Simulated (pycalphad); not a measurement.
An equivalent pycalphad script:

```python
from pycalphad import Database, equilibrium, calculate, variables as v
import numpy as np
db = Database('COST507.tdb')
comps = ['CU', 'AL', 'VA']
phases = ['ALCU_DELTA', 'ALCU_EPSILON', 'ALCU_ETA', 'ALCU_PRIME', 'ALCU_THETA', 'ALCU_ZETA', 'BCC_A2', 'FCC_A1', 'GAMMA_D83', 'GAMMA_H', 'LIQUID']
eq = equilibrium(db, comps, phases, {v.X('AL'): 0.342, v.T: np.arange(2050, 499, -40), v.P: 101325, v.N: 1}, output=['HM', 'SM'])
```

Computed with pycalphad from the COST 507 light-alloy database (1999), at 1 atm. The database dates from 1999; later assessments differ in places, in temperatures and in the compounds included. Phase fractions are per mole of atoms. Diffusion is slow at the low end, where real alloys seldom reach equilibrium.

Results at three of the temperatures:

```
T = 1610.00 K, P = 101325 Pa, N = 1 mol of atoms
G = -115055 J/mol, H = 33183 J/mol, S = 92.07 J/(mol K)  (SER reference)
chemical potentials (J/mol): Cu -109047, Al -126614
phase             fraction      x(Cu)      x(Al)
LIQUID              1.0000     0.6580     0.3420
```

```
T = 1370.00 K, P = 101325 Pa, N = 1 mol of atoms
G = -93565 J/mol, H = 25451 J/mol, S = 86.87 J/(mol K)  (SER reference)
chemical potentials (J/mol): Cu -87976, Al -104317
phase             fraction      x(Cu)      x(Al)
LIQUID              1.0000     0.6580     0.3420
```

```
T = 850.00 K, P = 101325 Pa, N = 1 mol of atoms
G = -56000 J/mol, H = -3996 J/mol, S = 61.18 J/(mol K)  (SER reference)
chemical potentials (J/mol): Cu -52924, Al -61918
phase             fraction      x(Cu)      x(Al)
GAMMA_D83           1.0000     0.6580     0.3420
```

Changes of the phase set, refined by bisection:

```tsv
T (K)	phases above	phases below
1286.1	LIQUID	GAMMA_H + LIQUID
1232.4	GAMMA_H + LIQUID	BCC_A2 + GAMMA_H
1164.6	BCC_A2 + GAMMA_H	GAMMA_H
1143.9	GAMMA_H	GAMMA_D83 + GAMMA_H
1118.2	GAMMA_D83 + GAMMA_H	GAMMA_D83
```

Database names, with the compositions (at.%) that they take in these runs: GAMMA_H: Cu 66 Al 33; GAMMA_D83: Cu 65 Al 34. BCC_A2 is bcc.
